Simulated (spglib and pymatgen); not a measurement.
Space group I4mm (No. 107); a = b = 4.4048 Å, c = 9.8883 Å, α = β = γ = 90.00°

```tsv
atom	site	symmetry	x	y	z
La	2a	4mm	0.0000	0.0000	0.5637
Fe	2a	4mm	0.0000	0.0000	0.2334
Ge	4b	2mm.	0.0000	0.5000	0.3235
Ge	2a	4mm	0.0000	0.0000	0.9997
```

Problem. How many optical modes are there at Γ, of which symmetry, and which show in IR and Raman spectra?

Solution. Point group 4mm, 5 atoms in the primitive cell, 15 modes. Γ = 4A1 + B1 + 5E. Acoustic: A1 + E. IR active: 3A1 + 4E. Raman active: 3A1 + B1 + 4E. Silent: none. (Labels as in phonopy's character tables, standard setting.)

Coordinates from mp-19743 of the Materials Project (computed, not measured). Analysis: spglib and pymatgen, 0.01 Å.
